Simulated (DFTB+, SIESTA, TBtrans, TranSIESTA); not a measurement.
# Green-function transport: furandithiolate between two Au chains (relaxed at zero bias, lead layers held), part 3 of 6

A study of how the conductance of furandithiolate between two Au chains (relaxed at zero bias, lead layers held) changes with the level of theory. The current runs along the third cell vector; the first and last atoms are layers of the leads.

SIESTA 5.4.2, TranSIESTA 5.4.2, TBtrans 5.4.2, DFTB+ 25.1 and DFTB+ 25.1, with a numpy script; PBE, numerical atomic orbitals (DZP), PseudoDojo norm-conserving files converted to PSML; other levels are named step by step (the session's first sound run).

So far. Step 3 (Bulk run of the lead): SIESTA lists orbital radii in bohr. The longest on the lead's atoms, 6.13 bohr, is 3.24 Å, so two such orbitals overlap up to 6.49 Å; the nearest atoms of layers two apart are 10.40 Å apart. The projectors of the pseudopotentials let the Hamiltonian reach a little farther than the overlap. Step 4 (Self-consistent junction, 0 V, case PBE, DZP): The open region is not held to a fixed charge; it ends 0.15 electron under neutrality, which is much: levels can be shifted.

## Step 5: Transmission at zero bias, case PBE, DZP

This step: PBE, numerical atomic orbitals (DZP), PseudoDojo norm-conserving files converted to PSML; open system by non-equilibrium Green functions (TBtrans 5.4.2).

T(E) comes from the Green function of the saved Hamiltonian with both leads attached, energy by energy.

The input, TBT.fdf:

```
TS.Voltage 0 eV
%block TBT.k
  1 0 0 0.0
  0 1 0 0.0
  0 0 1 0.0
%endblock TBT.k
%block TBT.Contour.line
  from -2.0125 eV to 2.0125 eV
  delta 0.025 eV
  method mid-rule
%endblock TBT.Contour.line
TBT.T.Bulk true
TBT.DOS.Gf true
TBT.T.Eig 3
TBT.Elecs.Eta 0.0001 eV
TBT.DOS.A true
TBT.Current.Orb true
%include DEV.fdf
```

Run with:

```
$ OMP_NUM_THREADS=1 mpirun -n 2 tbtrans TBT.fdf > dzp.tbt0.out
```

What it wrote:

```text
[set-up: chosen lines alone; mixer, timer, moment and ruler lines and repeats of a warning are left out throughout]
                           *  WELCOME TO TBtrans  *
reinit: Reading from file TBT.fdf
reinit: System Label: DEV
tbt: Number of transport k-points = 1
tbt: Electronic temperature (reference)             =  300.0000 K
tbt: No applied bias
tbt:           >> Electrodes <<
tbt: >> Left
tbt:   Chemical shift                               =    0.000000 eV
tbt:   Electronic temperature                       =  300.000000 K
tbt:   Electrode self-energy imaginary Eta          =  0.1000E-03 eV
tbt: >> Right
tbt:   Chemical shift                               =    0.000000 eV
tbt:   Electronic temperature                       =  300.000000 K
tbt:   Electrode self-energy imaginary Eta          =  0.1000E-03 eV
ts:              >> TBtrans contour <<
 Left principal cell is perfect!
 Right principal cell is perfect!
Region (13): [A]-device
  [ 4 -- 16 ]
  [ 1 -- 3 ]
  [ 4 -- 5 ]
  [ 17 -- 19 ]
  [ 15 -- 16 ]
Region (4): [TRI] device region
tbt: [memory] sum of electrode and sparse: 1.325 MB
tbt: Estimated file size of DEV.TBT.nc: 11.654 MB
[...]
Currents (ensure entire Fermi function window):
Left -> Right, V [V] / I [A]:  0.00000     V /  0.00000     A
Left -> Right, V [V] / P [W]:  0.00000     V /  0.00000     W
```

Wall time 3.6 s (2 MPI ranks of Intel Xeon Platinum 8259CL at 2.50GHz (Skylake/Cascade Lake), shared host); peak memory 0.23 GiB.

Numbers from this step:

```
transmission at the Fermi level : 0.001306
open channels of the lead       : 0.9996
conductance                     : 0.008745 G₀
thermopower                     : 178.4 μV/K
```

One spin. Table of transmission by energy, zero at the Fermi level:

```tsv
energy (eV)	transmission
-2.000	0.0311
-1.900	0.243
-1.800	0.908
-1.725	1.10
-1.700	1.09
-1.600	0.741
-1.500	0.486
-1.400	0.388
-1.300	0.324
-1.200	0.275
-1.100	0.233
-1.000	0.196
-0.900	0.162
-0.800	0.129
-0.700	0.105
-0.600	0.0879
-0.500	0.0745
-0.400	0.0644
-0.300	0.0571
-0.200	0.0514
-0.100	0.0428
0.000	0.00131
0.100	0.00109
0.200	9.2e-4
0.300	8.0e-4
0.400	7.2e-4
0.500	6.6e-4
0.600	6.2e-4
0.700	5.9e-4
0.800	5.7e-4
0.900	5.6e-4
1.000	5.5e-4
1.100	5.5e-4
1.200	5.6e-4
1.300	5.7e-4
1.400	5.8e-4
1.500	6.0e-4
1.600	6.2e-4
1.700	6.4e-4
1.800	6.7e-4
1.900	7.0e-4
2.000	7.4e-4
```

Mulliken DOS an atom, one spin over height of the atomic layer and energy from the Fermi level.

log10 of the mean of each cell in states/eV. Values, 12 rows by 9 columns:
```
-1.3 -1.1 -1.6 -2.3 -2.9 -2.7 -2.0 -1.2 -1.5
-1.4 -1.1 -1.6 -2.3 -2.9 -2.6 -1.9 -1.1 -1.5
-1.5 -1.0 -1.5 -2.3 -2.8 -2.6 -1.9 -1.1 -1.6
-1.5 -1.0 -1.5 -2.2 -2.8 -2.6 -1.8 -1.0 -1.6
-1.3 -0.9 -1.4 -2.1 -2.7 -2.5 -1.7 -0.9 -1.3
-0.8 -0.8 -1.2 -2.0 -2.5 -2.2 -1.5 -0.9 -0.8
 0.0 -0.7 -0.9 -1.4 -1.9 -1.5 -1.2 -0.7  0.0
 0.3 -0.5 -1.0 -1.5 -2.1 -1.7 -1.3 -0.6  0.3
 0.8 -0.4 -1.0 -1.6 -2.0 -1.7 -1.3 -0.4  0.8
 0.3 -0.3 -0.9 -1.6 -1.9 -1.6 -1.3 -0.2  0.3
-0.1  0.2 -0.4 -1.3 -1.5 -1.3 -0.6  0.3 -0.1
-0.2  0.2 -0.1 -1.2 -1.4 -1.2 -0.5  0.5 -0.2
```
Columns: height of the atomic layer (Å) from 9.13 to 23.2 (not evenly spaced); rows upwards: energy from the Fermi level (eV) from -2 to 2.

One spin. Table of open channels of the lead by energy, zero at the Fermi level:

```tsv
energy (eV)	open channels of the lead
-2.000	3.00
-1.900	3.00
-1.800	3.00
-1.700	3.00
-1.600	3.00
-1.500	3.00
-1.400	3.00
-1.300	3.00
-1.200	3.00
-1.100	4.99
-1.000	5.99
-0.900	5.99
-0.800	5.99
-0.700	4.00
-0.600	4.00
-0.500	4.00
-0.400	4.00
-0.300	4.00
-0.200	4.00
-0.100	3.00
0.000	1.000
0.100	1.000
0.200	1.000
0.300	1.000
0.400	1.000
0.500	1.000
0.600	1.000
0.700	1.000
0.800	1.000
0.900	1.000
1.000	1.000
1.100	1.000
1.200	1.000
1.300	1.000
1.400	1.000
1.500	1.000
1.600	1.000
1.700	1.000
1.800	1.000
1.900	1.000
2.000	1.000
```

One spin; device region. Table of density of states, device by energy, zero at the Fermi level; read off at these points:

```tsv
energy (eV)	density of states, device (states/eV)
-2.00	16.7
-1.90	5.87
-1.80	7.17
-1.70	8.56
-1.62	8.99
-1.60	8.71
-1.50	5.38
-1.40	4.11
-1.30	3.76
-1.20	3.63
-1.10	6.30
-1.00	10.8
-0.90	18.0
-0.82	20.9
-0.80	20.0
-0.70	4.81
-0.60	4.76
-0.50	4.62
-0.40	4.31
-0.30	3.83
-0.20	3.20
-0.10	2.20
0.00	1.03
0.10	0.797
0.20	0.649
0.30	0.553
0.40	0.486
0.50	0.439
0.60	0.404
0.70	0.378
0.80	0.358
0.90	0.342
1.00	0.329
1.10	0.318
1.20	0.310
1.30	0.303
1.40	0.297
1.50	0.293
1.60	0.289
1.70	0.286
1.80	0.284
1.90	0.282
2.00	0.281
```

Table of eigenchannel transmission by energy, zero at the Fermi level:

```tsv
energy (eV)	channel 1	channel 2	channel 3
-2.000	0.0231	0.00556	0.00248
-1.900	0.204	0.0388	5.9e-5
-1.800	0.804	0.104	3.6e-6
-1.700	0.833	0.262	1.7e-5
-1.600	0.618	0.123	2.5e-4
-1.500	0.474	0.0110	8.9e-4
-1.400	0.384	0.00307	7.4e-4
-1.300	0.322	0.00166	3.3e-4
-1.200	0.274	0.00116	8.0e-5
-1.100	0.232	9.3e-4	4.1e-6
-1.000	0.194	0.00174	5.6e-4
-0.900	0.159	0.00261	6.3e-4
-0.800	0.125	0.00283	6.1e-4
-0.700	0.101	0.00293	5.4e-4
-0.600	0.0844	0.00300	4.6e-4
-0.500	0.0711	0.00301	3.8e-4
-0.400	0.0612	0.00294	3.0e-4
-0.300	0.0542	0.00273	2.1e-4
-0.200	0.0489	0.00237	1.2e-4
-0.100	0.0410	0.00172	2.8e-5
0.000	0.00131	1.9e-7	3.3e-11
0.100	0.00109	1.2e-8	1.8e-12
0.200	9.2e-4	2.8e-10	4.9e-13
0.300	8.0e-4	3.5e-11	1.9e-13
0.400	7.2e-4	8.0e-12	9.2e-14
0.500	6.6e-4	2.5e-12	5.0e-14
0.600	6.2e-4	9.7e-13	2.9e-14
0.700	5.9e-4	4.3e-13	1.9e-14
0.800	5.7e-4	2.2e-13	1.3e-14
0.900	5.6e-4	1.2e-13	9.2e-15
1.000	5.5e-4	7.3e-14	6.9e-15
1.100	5.5e-4	4.7e-14	5.4e-15
1.200	5.6e-4	3.2e-14	4.5e-15
1.300	5.7e-4	2.3e-14	3.8e-15
1.400	5.8e-4	1.8e-14	3.3e-15
1.500	6.0e-4	1.5e-14	3.0e-15
1.600	6.2e-4	1.2e-14	2.9e-15
1.700	6.4e-4	1.1e-14	2.8e-15
1.800	6.7e-4	1.0e-14	2.8e-15
1.900	7.0e-4	1.0e-14	2.8e-15
2.000	7.4e-4	1.1e-14	3.0e-15
```

The conductance is 0.00874 G0. That is a thermal mean; T at the Fermi level itself gives 0.00131 G0. By hand: With G0 = 2e²/h = 77.48 µS, G = 0.00874 × 77.48 µS = 0.678 µS, a resistance of 1.48 MΩ.

## Step 6: The open system under bias, bias 0.25 V

This step: PBE, numerical atomic orbitals (DZP), PseudoDojo norm-conserving files converted to PSML; open system by non-equilibrium Green functions (TranSIESTA 5.4.2).

The lower lead's level is set to +0.125 eV and the upper one's to -0.125 eV. The run starts from the density of the voltage before, since a large jump in bias often fails to converge.

The input, DEV.fdf:

```
SystemLabel DEV
NumberOfAtoms 19
NumberOfSpecies 5
%block ChemicalSpeciesLabel
  1 79 Au
  2 16 S
  3 6 C
  4 1 H
  5 8 O
%endblock ChemicalSpeciesLabel
LatticeConstant 1.0 Ang
%block LatticeVectors
  13.900199 0.000000 0.000000
  0.000000 9.000000 0.000000
  0.000000 0.000000 32.362232
%endblock LatticeVectors
AtomicCoordinatesFormat Ang
%block AtomicCoordinatesAndAtomicSpecies
  6.950100 4.500000 1.300000 1
  6.950100 4.500000 3.900000 1
  6.950100 4.500000 6.500000 1
  6.977435 4.500005 9.134711 1
  7.169683 4.500008 11.708247 1
  8.651073 4.500022 13.446275 2
  8.431833 4.500014 15.126179 3
  10.606716 4.500008 15.677753 4
  7.268035 4.500013 15.867245 5
  9.557772 4.500009 16.022897 3
  7.627888 4.500007 17.226749 3
  9.057279 4.500004 17.324772 3
  9.611271 4.500000 18.279760 4
  6.374994 4.500004 18.365951 2
  7.025006 4.499999 20.586389 1
  6.983449 4.500000 23.188059 1
  6.950100 4.500000 25.862232 1
  6.950100 4.500000 28.462232 1
  6.950100 4.500000 31.062232 1
%endblock AtomicCoordinatesAndAtomicSpecies
XC.Functional GGA
XC.Authors PBE
PAO.BasisSize DZP
PAO.EnergyShift 0.01 Ry
PAO.SplitNorm 0.15
Mesh.Cutoff 300 Ry
ElectronicTemperature 300 K
Spin non-polarized
MaxSCFIterations 120
SCF.MustConverge true
SCF.DM.Tolerance 0.002
SCF.H.Tolerance 0.03 eV
TS.SCF.DM.Tolerance 0.0001
TS.SCF.H.Tolerance 3.675e-04 Ry
SCF.Mixer.Method Pulay
SCF.Mixer.Weight 0.1
SCF.Mixer.History 4
WriteMullikenPop 1
%block kgrid.MonkhorstPack
  1 0 0 0.0
  0 1 0 0.0
  0 0 5 0.0
%endblock kgrid.MonkhorstPack
%block TS.Elecs
  Left
  Right
%endblock TS.Elecs
%block TS.Elec.Left
  HS ELEC.TSHS
  DM-init bulk
  chemical-potential Left
  semi-inf-direction -A3
  electrode-position 1
  bulk true
  Eta 0.0001 eV
  Out-of-core true
  tbt.Out-of-core false
%endblock TS.Elec.Left
%block TS.Elec.Right
  HS ELEC.TSHS
  DM-init bulk
  chemical-potential Right
  semi-inf-direction +A3
  electrode-position end -1
  bulk true
  Eta 0.0001 eV
  Out-of-core true
  tbt.Out-of-core false
%endblock TS.Elec.Right
%block TS.ChemPots
  Left
  Right
%endblock TS.ChemPots
%block TS.ChemPot.Left
  mu V/2
  contour.eq
    begin
      C-Left
      T-Left
    end
%endblock TS.ChemPot.Left
%block TS.Contour.C-Left
  part circle
  from -130.0 eV + V/2 to -10 kT + V/2
  points 40
  method g-legendre
%endblock TS.Contour.C-Left
%block TS.Contour.T-Left
  part tail
  from prev to inf
  points 10
  method g-fermi
%endblock TS.Contour.T-Left
%block TS.ChemPot.Right
  mu -V/2
  contour.eq
    begin
      C-Right
      T-Right
    end
%endblock TS.ChemPot.Right
%block TS.Contour.C-Right
  part circle
  from -130.0 eV - V/2 to -10 kT - V/2
  points 40
  method g-legendre
%endblock TS.Contour.C-Right
%block TS.Contour.T-Right
  part tail
  from prev to inf
  points 10
  method g-fermi
%endblock TS.Contour.T-Right
TS.Elecs.Neglect.Principal true
TS.Contours.Eq.Pole 2.5 eV
%block TS.Contours.nEq
  neq
%endblock TS.Contours.nEq
%block TS.Contour.nEq.neq
  part line
  from -|V|/2 - 5 kT to |V|/2 + 5 kT
  delta 0.02 eV
  method mid-rule
%endblock TS.Contour.nEq.neq
SaveElectrostaticPotential true
DM.UseSaveDM true
SolutionMethod transiesta
TS.Voltage 0.25 eV
TS.SCF.dQ.Converge false
TS.Contours.nEq.Eta 0.005 eV
```

Run with:

```
$ OMP_NUM_THREADS=1 mpirun -n 2 siesta DEV.fdf > dzp.scf0.25.out
```

What it wrote:

```text
[set-up: chosen lines alone; mixer, timer, moment and ruler lines and repeats of a warning are left out throughout]
                           *  WELCOME TO SIESTA  *
reinit: Reading from file DEV.fdf
reinit: System Label: DEV
Semicore shell(s) with  8 electrons included in the valence for Au
# WARNING: This information might be incomplete!
siesta: System type = chain
initatomlists: Number of atoms, orbitals, and projectors:     19   291   341
redata: Spin configuration                          = none
redata: Mesh Cutoff                                 =   300.0000 Ry
redata: Max. number of SCF Iter                     =      120
Total number of electrons:   226.000000
siesta: k-grid: Number of k-points = 3
ts: Voltage                                         =    0.2500 Volts
ts: Electronic temperature                          =  300.000000 K
ts: Solution method                                 =    BTD
ts:           >> Electrodes <<
ts: >> Left
ts:   Semi-infinite direction for electrode         = negative wrt. E3
ts:   Chemical shift                                =    0.125000 eV
ts:   Electronic temperature                        =  300.000000 K
ts:   Bulk H, S in electrode region                 =    T
ts: >> Right
ts:   Semi-infinite direction for electrode         = positive wrt. E3
ts:   Chemical shift                                =   -0.125000 eV
ts:   Electronic temperature                        =  300.000000 K
ts:   Bulk H, S in electrode region                 =    T
ts:            >> Residual contour <<
ts:    Number of poles                              =   16
ts:    Number of poles                              =   16
ts:          >> Equilibrium contour <<
ts:         >> non-Equilibrium contour <<
 Left principal cell is perfect!
 Right principal cell is perfect!
Attempting to read DM, EDM from TSDE file... Succeeded...
                     *  WELCOME TO TRANSIESTA  *
InitMesh: MESH = 150 x 96 x 360 = 5184000
InitMesh: Mesh cutoff (required, used) =   300.000   314.456 Ry
[...]
transiesta: Charge distribution, target =    226.00000
Total charge                  [Q]  :    225.84868
Device                        [D]  :    111.49481
Left                          [E1] :    56.55666
Left                 / device [C1] :     0.40848
Right                         [E2] :    56.55666
Right                / device [C2] :     0.38874
Other                         [O]  :      0.44334
Excess charge                [dQ]  : -1.51319E-01
ts-q:         D        E1        C1        E2        C2         dQ
ts-q:   112.990    56.557     0.403    56.557     0.391  0.134E+01
[...]
iscf     Eharris(eV)        E_KS(eV)     FreeEng(eV)     dDmax    Ef(eV) dHmax(eV)
ts-scf:    1   -49410.692257   -49416.534973   -49416.534973  0.375950 -5.293298 10.929238
ts-q:   109.030    56.557     0.463    56.557     0.445 -0.251E+01
ts-scf:    2   -49340.147935   -49394.606335   -49394.606335  0.919522 -5.293298 11.830066
ts-q:   110.974    56.557     0.424    56.557     0.415 -0.630E+00
ts-scf:    3   -49424.599117   -49410.851228   -49410.851228  0.948890 -5.293298  5.499914
ts-q:   110.970    56.557     0.419    56.557     0.407 -0.648E+00
ts-scf:    4   -49410.922176   -49410.918521   -49410.918521  0.032053 -5.293298  4.629475
ts-q:   111.162    56.557     0.411    56.557     0.395 -0.475E+00
ts-scf:    5   -49413.467682   -49412.216153   -49412.216153  0.049203 -5.293298  2.221713
ts-q:   112.702    56.557     0.404    56.557     0.389  0.105E+01
ts-scf:    6   -49414.034733   -49416.862023   -49416.862023  0.356179 -5.293298  8.716002
ts-q:   111.227    56.557     0.410    56.557     0.395 -0.411E+00
ts-scf:    7   -49402.629868   -49412.633532   -49412.633532  0.350574 -5.293298  2.104531
ts-q:   111.256    56.557     0.410    56.557     0.395 -0.383E+00
ts-scf:    8   -49412.991871   -49412.803687   -49412.803687  0.008797 -5.293298  1.807996
ts-q:   111.420    56.557     0.409    56.557     0.394 -0.220E+00
ts-scf:    9   -49414.651113   -49413.719094   -49413.719094  0.038087 -5.293298  0.588858
ts-q:   111.586    56.557     0.409    56.557     0.393 -0.553E-01
ts-scf:   10   -49415.304570   -49414.526218   -49414.526218  0.038806 -5.293298  0.607277
ts-q:   111.484    56.557     0.409    56.557     0.394 -0.157E+00
ts-scf:   11   -49413.524981   -49414.054010   -49414.054010  0.024111 -5.293298  0.138467
ts-q:   111.513    56.557     0.409    56.557     0.393 -0.128E+00
ts-scf:   12   -49414.447191   -49414.247255   -49414.247255  0.024755 -5.293298  0.087401
ts-q:   111.505    56.557     0.409    56.557     0.394 -0.135E+00
ts-scf:   13   -49414.130140   -49414.189913   -49414.189913  0.010736 -5.293298  0.033487
ts-q:   111.505    56.557     0.409    56.557     0.394 -0.136E+00
ts-scf:   14   -49414.178820   -49414.184464   -49414.184464  0.001342 -5.293298  0.031514
ts-q:   111.503    56.557     0.409    56.557     0.394 -0.138E+00
ts-scf:   15   -49414.167357   -49414.176129   -49414.176129  0.000825 -5.293298  0.008515
ts-q:   111.502    56.557     0.409    56.557     0.394 -0.138E+00
ts-scf:   16   -49414.160204   -49414.168279   -49414.168279  0.002614 -5.293298  0.005241
ts-q:   111.502    56.557     0.409    56.557     0.394 -0.139E+00
ts-scf:   17   -49414.164645   -49414.166494   -49414.166494  0.000562 -5.293298  0.002070
ts-q:   111.502    56.557     0.409    56.557     0.394 -0.139E+00
ts-scf:   18   -49414.163822   -49414.165184   -49414.165184  0.000537 -5.293298  0.001981
ts-q:   111.502    56.557     0.409    56.557     0.394 -0.138E+00
ts-scf:   19   -49414.170066   -49414.167582   -49414.167582  0.000394 -5.293298  0.001608
ts-q:   111.502    56.557     0.409    56.557     0.394 -0.139E+00
ts-scf:   20   -49414.164039   -49414.165845   -49414.165845  0.000513 -5.293298  0.000907
ts-q:   111.502    56.557     0.409    56.557     0.394 -0.139E+00
ts-scf:   21   -49414.166088   -49414.165967   -49414.165967  0.000075 -5.293298  0.000433
SCF Convergence by DM+H criterion
max |DM_out - DM_in|         :     0.0000754064
max |H_out - H_in|      (eV) :     0.0004332973
     Q(TS) - Q(dev)          :    -0.1386692946
SCF cycle converged after 21 iterations
[...]
siesta: E_KS(eV) =           -42021.6475
[...]
Max    1.071722    constrained
[...]
Max    1.071722    constrained
[...]
transiesta: Charge distribution, target =    226.00000
Total charge                  [Q]  :    225.86133
Device                        [D]  :    111.50202
Left                          [E1] :    56.55666
Left                 / device [C1] :     0.40909
Right                         [E2] :    56.55666
Right                / device [C2] :     0.39357
Other                         [O]  :      0.44334
Excess charge                [dQ]  : -1.38669E-01
[...]
siesta: Final energy (eV):
siesta:  Band Struct. =   -7024.818213
siesta:       Kinetic =   12620.585048
siesta:       Hartree =   36523.143352
siesta:         Edftu =       0.000000
siesta:       Eso     =       0.000000
siesta:    Ext. field =       0.000000
siesta:         Exch. =   -7173.581897
siesta:         Corr. =    -444.996306
siesta:     Bulk bias =       0.000000
siesta:   Exch.-corr. =   -7618.578202
siesta:  Ion-electron =  -87045.909691
siesta:       Ion-ion =    3499.112040
siesta:       Ekinion =       0.000000
siesta: D3 dispersion =       0.000000
siesta:         Total =  -42021.647453
ts:         E-dN  =       4.499014
ts:     Band Stru =   -3131.274283
ts:       Kinetic =    5632.789270
ts:      Ion-elec =  -87450.632427
ts:         Total =  -49414.165967
siesta:         Fermi =      -5.293298
siesta: Atomic forces (eV/Ang):
siesta:      1    0.000001   -0.000000   -0.064293
siesta:      2    0.002130    0.000000   -0.119005
siesta:      3   -0.080093   -0.000007   -0.082582
siesta:      4    0.031480    0.000001    0.291650
siesta:      5    0.112390   -0.000004    0.003825
siesta:      6   -0.073972    0.000011    0.009605
siesta:      7    0.044986   -0.000005   -0.034519
siesta:      8    0.014653    0.000000    0.045690
siesta:      9   -0.033656   -0.000007    0.071312
siesta:     10   -0.006599   -0.000008    0.071053
siesta:     11    0.018748   -0.000002   -0.038097
siesta:     12    0.001535    0.000009    0.012113
siesta:     13   -0.024117   -0.000001    0.045770
siesta:     14   -0.085072   -0.000000    0.002788
siesta:     15    0.068125    0.000000   -0.138154
siesta:     16    0.008544    0.000001   -1.071722
siesta:     17    0.002429   -0.000001    0.785523
siesta:     18   -0.000200    0.000000    0.208205
siesta:     19   -0.000005   -0.000000   -0.074894
siesta: ----------------------------------------
siesta:    Tot    0.001306   -0.000013   -0.075729
[...]
WARNING: BASIS_ENTHALPY and BASIS_HARRIS_ENTHALPY files are deprecated. They will be removed in future releases.
[...]
Mulliken Atomic Populations:
Atom #   charge [q] valence [e]  Species
     1    -0.000000   19.000000  Au
     2     0.000219   18.999781  Au
     3     0.016908   18.983092  Au
     4    -0.097693   19.097693  Au
     5     0.038138   18.961862  Au
     6     0.028051    5.971949  S
     7    -0.020227    4.020227  C
     8    -0.215504    1.215504  H
     9     0.156545    5.843455  O
    10     0.229821    3.770179  C
    11     0.024073    3.975927  C
    12     0.225493    3.774507  C
    13    -0.218339    1.218339  H
    14     0.014720    5.985280  S
    15     0.019443   18.980557  Au
    16    -0.087867   19.087867  Au
    17     0.024520   18.975480  Au
    18     0.000369   18.999631  Au
    19     0.000000   19.000000  Au
--------------------
 Total     0.138669
[...]
dhscf: Vacuum level (max, mean) =    0.193206   -0.196094 eV
[...]
Job completed
Job completed
```

The job ended after 90 s (2 MPI ranks; peak memory 1.1 GiB).

Numbers from this step:

| Property | Result |
| --- | --- |
| excess charge of the open region | -0.139 e |

Electrostatic, mean over the points within 1.5 Å of the atoms' projections. Table of potential energy less that at 0 V, bias 0.25 V by z:

```tsv
z (Å)	potential energy less that at 0 V, bias 0.25 V (eV)
0	0.125
1	0.121
2	0.118
3	0.115
4	0.114
5	0.113
6	0.113
7	0.115
8	0.116
9	0.115
10	0.115
11	0.117
12	0.122
13	0.125
14	0.119
15	0.120
16	0.114
17	0.104
18	0.101
19	0.0629
20	0.0258
21	-0.0258
22	-0.0908
23	-0.0897
24	-0.0735
25	-0.0880
26	-0.0912
27	-0.0970
28	-0.103
29	-0.109
30	-0.115
31	-0.120
32	-0.124
```

The open region is not held to a fixed charge; it ends 0.14 electron under neutrality, which is much: levels can be shifted.

(Continued in part 4 of 6.)

[Logs are printed without paths, hosts, clocks, repeated set-up lines and the standing remarks that a program may print on its own settings, such as how far it seeks lower states.]

[Hosts, paths, dates, database ids (printed as entryN), source tags and the programs' standing remarks are cut or masked in the printed files.]

[The hand estimate by Mott's formula is printed only where it lies within 25 % of the full integral.]
